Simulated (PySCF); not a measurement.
Gas-phase reaction: 3 H2SiO + 2 NO = 2 SiN + SiO2 + 3 H2O

Computed with PySCF (xtb for GFN2) and rigid-rotor harmonic-oscillator thermochemistry at 1 bar. † marks an energy on the PBE0/def2-TZVP geometry and frequencies; other levels use their own. Open shells (unrestricted): NO (multiplicity 2, electronic degeneracy 4), SiN (multiplicity 2); the rest are closed-shell singlets. GFN2 has no spin-polarisation term. Spin-orbit splitting is ignored; it lowers the true energy and changes the entropy of NO. B3LYP is the form with VWN-RPA correlation. H2SiO: computed as isolated molecules; such fragments, hydroxides, amides, oligomers or adducts are transient or little studied in the gas. The harmonic model lacks anharmonicity and excited electronic states, which grow with temperature; levels with a mode under 35 cm⁻¹ are left out.

```csv
level,"ΔE electronic, kJ","ΔH°(298 K), kJ","ΔS°(298 K), J/K","ΔG°(2000 K), kJ"
B3LYP/def2-TZVP†,102,143,104,-51
GFN2-xTB,48,83,99,-94
M06-2X/def2-TZVP†,80,121,104,-73
PBE0/def2-QZVP†,71,113,104,-81
PBE0/def2-SVP†,156,197,104,3
LDA/def2-TZVP†,56,98,104,-96
ωB97X-V/def2-TZVP†,176,218,104,23
```
ΔH° is lowest at GFN2-xTB and highest at ωB97X-V/def2-TZVP†. No reference value is set beside these.
